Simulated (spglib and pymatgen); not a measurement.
Space group I-42m (No. 121); a = 4.961 Å, b = 4.961 Å, c = 9.787 Å, α = 90.00°, β = 90.00°, γ = 90.00°

| atom | site | symmetry | x | y | z |
|---|---|---|---|---|---|
| V | 2a | -42m | 0.0000 | 0.0000 | 0.0000 |
| Ag | 4d | -4.. | 0.0000 | 0.5000 | 0.2500 |
| Ag | 2b | -42m | 0.0000 | 0.0000 | 0.5000 |
| O | 8i | ..m | 0.2018 | 0.2018 | 0.1019 |

List all atoms of the conventional cell.

16 atoms, in fractional coordinates:

| atom | x | y | z |
|---|---|---|---|
| V | 0.0000 | 0.0000 | 0.0000 |
| V | 0.5000 | 0.5000 | 0.5000 |
| Ag | 0.0000 | 0.5000 | 0.2500 |
| Ag | 0.0000 | 0.5000 | 0.7500 |
| Ag | 0.5000 | 0.0000 | 0.2500 |
| Ag | 0.5000 | 0.0000 | 0.7500 |
| Ag | 0.0000 | 0.0000 | 0.5000 |
| Ag | 0.5000 | 0.5000 | 0.0000 |
| O | 0.2018 | 0.2018 | 0.1019 |
| O | 0.2018 | 0.7982 | 0.8981 |
| O | 0.2982 | 0.2982 | 0.6019 |
| O | 0.2982 | 0.7018 | 0.3981 |
| O | 0.7018 | 0.2982 | 0.3981 |
| O | 0.7018 | 0.7018 | 0.6019 |
| O | 0.7982 | 0.2018 | 0.8981 |
| O | 0.7982 | 0.7982 | 0.1019 |

The structure is the DFT-relaxed one (GGA, GGA+U or r2SCAN) of Materials Project entry mp-19412. Worked out with spglib and pymatgen to 0.01 Å.
